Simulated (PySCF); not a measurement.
Gas-phase reaction: 2 InH₂Cl + 2 HCl ⇌ 2 InCl₂ + 3 H₂

Method: PySCF energies plus ideal-gas RRHO corrections (1 bar). † marks an energy on the PBE0/def2-TZVP geometry and frequencies. MP2 freezes the core. Open shells (unrestricted): InCl₂ (multiplicity 2); the rest are closed-shell singlets. In: scalar-relativistic def2 core potential, no spin-orbit coupling. InH₂Cl, InCl₂: computed as isolated molecules; such fragments, hydroxides, amides, oligomers or adducts are transient or little studied in the gas. MP2 isn't extrapolated to the basis-set limit; its ΔH°(298 K) is -69.4 kJ in def2-SVP and -66.3 kJ in def2-TZVPP. The harmonic model lacks anharmonicity and excited electronic states, which grow with temperature; levels with a mode under 35 cm⁻¹ are left out. Soft modes under 120 cm⁻¹ make the harmonic entropy rough for InCl₂.

```tsv
level	ΔE electronic, kJ	ΔH°(298 K), kJ	ΔS°(298 K), J/K	ΔG°(800 K), kJ
MP2/def2-SVP†	-66	-69	93	-150
PBE/def2-TZVP†	-87	-90	93	-171
r2SCAN/def2-TZVP†	-92	-96	93	-176
LDA/def2-TZVP†	-20	-24	93	-104
ωB97X-V/def2-TZVP†	-41	-44	93	-125
```
ΔH° is lowest at r2SCAN/def2-TZVP† and highest at LDA/def2-TZVP†. No reference value is set beside these.
